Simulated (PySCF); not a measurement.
Gas-phase reaction: C2Cl4 + 2 Cl → 2 CCl3

Computed with PySCF and rigid-rotor harmonic-oscillator thermochemistry at 1 bar. The comparison is the NASA 1993 polynomial table, which mixes measured and estimated data. † marks an energy on the PBE0/def2-TZVP geometry and frequencies; other levels use their own. CCSD(T) freezes the core. Open shells (unrestricted): Cl (multiplicity 2, electronic degeneracy 6), CCl3 (multiplicity 2); the rest are closed-shell singlets. Spin-orbit splitting is ignored; it lowers the true energy and changes the entropy of Cl. B3LYP is the form with VWN-RPA correlation. CCSD(T) isn't extrapolated to the basis-set limit; its ΔH°(298 K) is -23.9 kJ in def2-SVP and -62.0 kJ in def2-TZVPP. The harmonic model lacks anharmonicity and excited electronic states, which grow with temperature; levels with a mode under 35 cm⁻¹ are left out. Soft modes under 120 cm⁻¹ make the harmonic entropy rough for C2Cl4. The table's entry may be an old estimate for C2Cl4, CCl3 (not checked at source).

ΔH° and ΔS° at 298 K: table -71 kJ, -78 J/K; B3LYP/def2-TZVP† -91 kJ, -74 J/K; CCSD(T)/def2-TZVPP† -62 kJ, -74 J/K; HF/def2-TZVP† -21 kJ, -74 J/K; PBE/def2-SVP -121 kJ, -75 J/K.

Problem. With the heat capacities included, give log10 K at 500, 800, 1200, 1400, 1800 K for each.

Solution. 
```csv
T (K),table,B3LYP/def2-TZVP†,CCSD(T)/def2-TZVPP†,HF/def2-TZVP†,PBE/def2-SVP
500,3.3,5.7,2.6,-1.7,8.7
800,0.4,2.0,0.1,-2.6,3.9
1200,-1.3,-0.1,-1.3,-3.1,1.1
1400,-1.8,-0.7,-1.8,-3.3,0.3
1800,-2.5,-1.5,-2.4,-3.5,-0.7
```
Ten kJ in ΔG° is worth 1.04 decades in K at 500 K and 0.29 at 1800 K. Holding ΔH° and ΔS° at their 298 K values would give -2.0 (table), -1.2 (B3LYP/def2-TZVP†), -2.0 (CCSD(T)/def2-TZVPP†) at 1800 K.
